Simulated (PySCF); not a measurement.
Gas-phase reaction: WF6 + O2 → WO2F2 + 4 F

Method: PySCF energies plus ideal-gas RRHO corrections (1 bar). † marks an energy on the PBE0/def2-TZVP geometry and frequencies. MP2 freezes the core. Open shells (unrestricted): O2 (multiplicity 3), F (multiplicity 2); the rest are closed-shell singlets. Spin-orbit splitting is ignored; it lowers the true energy and changes the entropy of F. W: scalar-relativistic def2 core potential, no spin-orbit coupling. WO2F2: computed as isolated molecules; such fragments, hydroxides, amides, oligomers or adducts are transient or little studied in the gas. MP2 isn't extrapolated to the basis-set limit.

PBE0/def2-QZVP† gives ΔH°(298 K) = 1093 kJ.

What do PBE/def2-TZVP†, MP2/def2-TZVPP†, ωB97M-V/def2-TZVP† give?

PBE/def2-TZVP†: 1194 kJ; MP2/def2-TZVPP†: 1048 kJ; ωB97M-V/def2-TZVP†: 1108 kJ. For scale, ΔH°(298 K) is 1093 kJ at this level, 1108 kJ at ωB97M-V/def2-TZVP†, and runs from 639 to 1479 kJ over the 17 levels computed.
